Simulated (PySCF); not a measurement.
SMILES N#CCCC(=O)O (C4H5NO2) at its GFN2-xTB optimised geometry (Å):

```
12

N      2.3280    -2.4144     0.0078
C      1.9332    -1.3421     0.0044
C      1.4187     0.0027     0.0000
C     -0.1118     0.0027     0.0000
C     -0.6529     1.4131     0.0000
O      0.0082     2.4144     0.0042
O     -1.9896     1.4208    -0.0050
H      1.7936     0.5238    -0.8852
H      1.7934     0.5295     0.8819
H     -0.5037    -0.5126     0.8801
H     -0.5042    -0.5134    -0.8793
H     -2.3280     2.3303    -0.0045
```

Method: PySCF with PBE/def2-TZVP.

Map of the electrostatic potential (hartree/e), clipped to [-0.08, 0.12] on the plane z = 1.5 Å:

```
|----------:::::::::::::::::::|
|----===---::::....:::::::::::|
|--======---::......::::::::::|
|-========--::.......:::::::::|
|-========--::.......:::::::::|
|-====+++==--::.....::::::::::|
|-====+++===--::...:::::::::::|
|--==========--:::::::-------:|
|---========++=--::-----------|
|---------=++*+==--=====------|
|------:--=+***+===+***+=-----|
|----::::-=+***++++#@@%*==----|
|---:::::-=++***++*@@@@*+=----|
|--:::::--=+*******%@@@*==---:|
|--::::---=+#@@#***#%%#+=----:|
|---::---==*@@@@******+==---::|
|--------=+*@@@@*++++++=--::::|
|--------==*%@@#*+++++=--:::::|
|---------=+***++=====--::::::|
|---------===++===----::......|
|-----------===----::::.......|
|----------------:::....   ...|
|::------------:::....      ..|
|:::---------::::...        ..|
|::::::--::::::::...         .|
|:::::::::::::::...         ..|
|:::::::::::::::....        ..|
|:::::::::::::::....       ...|
|:::::::::::::::.....     ....|
```
Scale: ten equal steps from -0.046 (start of ' ') to 0.120 (end of '@'), in the order ' .:-=+*#%@'; x runs from -4.50 to 4.50, y from -4.50 (bottom) to 4.50 (top).
